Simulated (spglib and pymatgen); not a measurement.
**Li3AlGeO5: a form to analyse**

Space group Pna2₁ (No. 33); a = 5.4552 Å, b = 16.0057 Å, c = 4.9496 Å, α = β = γ = 90.00°

```csv
atom,site,symmetry,x,y,z
Li,4a,1,0.3211,0.4007,0.4905
Li,4a,1,0.1619,0.4970,0.9926
Li,4a,1,0.1640,0.3008,0.9905
Al,4a,1,0.3244,0.2019,0.4900
Ge,4a,1,0.1606,0.0974,0.9950
O,4a,1,0.1370,0.2881,0.5838
O,4a,1,0.1889,0.1098,0.6309
O,4a,1,0.3164,0.0080,0.0948
O,4a,1,0.3537,0.3968,0.0909
O,4a,1,0.3141,0.1907,0.1279
```

Problem. Treat the ions as point charges Li +1, Al +3, Ge +4, O -2: what are the Madelung potentials and the lattice sum per formula unit?

Solution. Ewald energy -291.73 eV per Li3AlGeO5 (-28147 kJ/mol). Potentials: Li (4a at 0.321, 0.401, 0.490) -15.24 V, Li (4a at 0.162, 0.497, 0.993) -16.54 V, Li (4a at 0.164, 0.301, 0.990) -15.06 V, Al (4a) -34.53 V, Ge (4a) -42.90 V, O (4a at 0.137, 0.288, 0.584) 26.33 V, O (4a at 0.189, 0.110, 0.631) 27.79 V, O (4a at 0.316, 0.008, 0.095) 24.17 V, O (4a at 0.354, 0.397, 0.091) 24.71 V, O (4a at 0.314, 0.191, 0.128) 27.70 V (zero of potential: the cell average). This is the point-charge term alone, without repulsion, polarisation or covalency.

Structure: Materials Project mp-6765, relaxed with DFT. Worked out with spglib and pymatgen to 0.01 Å.
